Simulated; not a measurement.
Breaking a bond: GeN (cation, charge +1), lowest triplet found (which spin is the ground state isn't settled by this scan).

Levels of theory: NEVPT4(SD) = FIC NEVPT4(SD) on CASSCF(8,8)/cc-pVDZ, cores with 3d frozen run with an electronic-structure code; UKS-BLYP = unnamed code with unrestricted BLYP/cc-pVDZ; ROCCSDT = CCSDT on ROHF/cc-pVDZ, cores with 3d frozen.

Energies are in eV, each relative to the lowest point of its own curve between 1.80 and 2.40 Å, where full CI is lowest.

| R / Å | NEVPT4(SD) | UKS-BLYP | ROCCSDT |
|---|---|---|---|
| 1.80 | 0.212 | 0.240 | 0.212 |
| 1.86 | 0.069 | ? | 0.069 |
| 1.95 | 0.000 | 0.000 | 0.000 |
| 1.99 | 0.009 | ? | 0.010 |
| 2.06 | 0.065 | ? | 0.069 |
| 2.14 | 0.171 | 0.162 | 0.181 |
| 2.28 | 0.411 | 0.446 | 0.429 |
| 2.40 | 0.628 | 0.731 | 0.646 |
| 2.59 | 0.920 | ? | 0.931 |
| 2.80 | ? | ? | — |
| 3.05 | — | 1.945 | — |

Problem. What belongs in the gaps?

Solution. 
- 1.86, UKS-BLYP: 0.098
- 1.99, UKS-BLYP: 0.001
- 2.06, UKS-BLYP: 0.050
- 2.59, UKS-BLYP: 1.186
- 2.80, NEVPT4(SD): 1.124
- 2.80, UKS-BLYP: 1.608

Dashes: no converged value, or the column stops at the first point that the program doubted or that broke a chosen test of continuity, which isn't proof of a fault.

The scan ran from 1.38 to 6.44 Å; beyond the distances shown full CI changes its symmetry label. The unrestricted determinant behind UKS-BLYP is spin-contaminated at 2.80 to 3.05 Å (<S²> up to 2.5, against 2.00 for a pure triplet). The T1 diagnostic of CCSD on the restricted reference of ROCCSDT exceeds 0.045 at 2.28 to 3.05 Å.
